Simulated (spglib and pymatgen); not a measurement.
# Na₂CoCl₄ in Pnma

Space group Pnma (No. 62); a = 13.599 Å, b = 8.037 Å, c = 6.339 Å, α = β = γ = 90.00°

```
atom  site  symmetry       x       y       z
----  ----  --------  ------  ------  ------
Na      4a        -1  0.0000  0.0000  0.0000
Na      4c       .m.  0.2294  0.7500  0.4829
Co      4c       .m.  0.0913  0.2500  0.4059
Cl      8d         1  0.1665  0.0271  0.2563
Cl      4c       .m.  0.0910  0.2500  0.7602
Cl      4c       .m.  0.4370  0.2500  0.2329
```

Question: Decompose the zone-centre vibrations into irreducible representations and say which are IR or Raman active.

Answer: Point group mmm, 28 atoms in the primitive cell, 84 modes. Γ = 11Ag + 7B1g + 11B2g + 7B3g + 10Au + 14B1u + 10B2u + 14B3u. Acoustic: B1u + B2u + B3u. IR active: 13B1u + 9B2u + 13B3u. Raman active: 11Ag + 7B1g + 11B2g + 7B3g. Silent: 10Au. (Labels as in phonopy's character tables, standard setting.)

Coordinates from mp-27402 of the Materials Project (computed, not measured). Analysis: spglib and pymatgen, 0.01 Å.
